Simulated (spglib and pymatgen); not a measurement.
# Ni$_{3}$Pt: a form to analyse

An unreduced description of a crystal follows.

```cif
data_Ni3Pt
_chemical_formula_sum 'Ni3 Pt1'
_space_group_name_H-M_alt 'P 1'
_space_group_IT_number 1
_cell_length_a 5.12591
_cell_length_b 3.62457
_cell_length_c 5.12591
_cell_angle_alpha 90.000
_cell_angle_beta 60.000
_cell_angle_gamma 135.000
loop_
_space_group_symop_operation_xyz
  'x, y, z'
loop_
_atom_site_label
_atom_site_type_symbol
_atom_site_fract_x
_atom_site_fract_y
_atom_site_fract_z
_atom_site_occupancy
Ni1 Ni 0.34434 0.70373 0.70628 1
Ni2 Ni 0.84434 0.70373 0.20628 1
Ni3 Ni 0.34434 0.70373 0.20628 1
Pt1 Pt 0.84434 0.70373 0.70628 1
```

**Question.** What is the symmetry of this crystal? Give space group, standard cell and sites.

**Answer.** Cubic, point group m-3m, Pearson symbol cP4, Cu3Au type structure; the primitive cell holds 4 atoms. Sites, in one of the equivalent choices of origin:

Space group Pm-3m (No. 221); a = b = c = 3.6246 Å, α = β = γ = 90.00°

```tsv
atom	site	symmetry	x	y	z
Ni	3c	4/mm.m	0.0000	0.5000	0.5000
Pt	1a	m-3m	0.0000	0.0000	0.0000
```

Structure: Materials Project mp-12798, relaxed with DFT. (spglib and pymatgen; tolerance 0.01 Å.)
